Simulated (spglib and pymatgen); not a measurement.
Space group P-3m1 (No. 164); a = 5.7654 Å, b = 5.7654 Å, c = 7.4123 Å, α = 90.00°, β = 90.00°, γ = 120.00°

| atom | site | symmetry | x | y | z |
|---|---|---|---|---|---|
| K | 2d | 3m. | 0.3333 | 0.6667 | 0.1763 |
| K | 1b | -3m. | 0.0000 | 0.0000 | 0.5000 |
| Na | 1a | -3m. | 0.0000 | 0.0000 | 0.0000 |
| S | 2d | 3m. | 0.6667 | 0.3333 | 0.2683 |
| O | 6i | .m. | 0.3848 | 0.1924 | 0.1972 |
| O | 2d | 3m. | 0.6667 | 0.3333 | 0.4670 |

Question: What layers does a cut along (100) meet, and what is the surface unit cell?

Answer: Surface mesh 5.765 Å × 7.412 Å, angle 90.0°, area 42.73 Å². The stacking repeats (up to a lateral shift) every 4.993 Å. Layers (atoms within 0.1 Å grouped), per mesh:

```
layer  height (Å)  atoms  gap to next (Å)
-----  ----------  -----  ---------------
1            0.00      O             0.26
2            0.26  O S K             0.70
3            0.96     O2             0.96
4            1.92   K Na             0.96
5            2.88     O2             0.70
6            3.59  K O S             0.26
7            3.84      O             1.15
```

The structure is the DFT-relaxed one (GGA, GGA+U or r2SCAN) of Materials Project entry mp-22457. By spglib and pymatgen, symprec 0.01 Å.
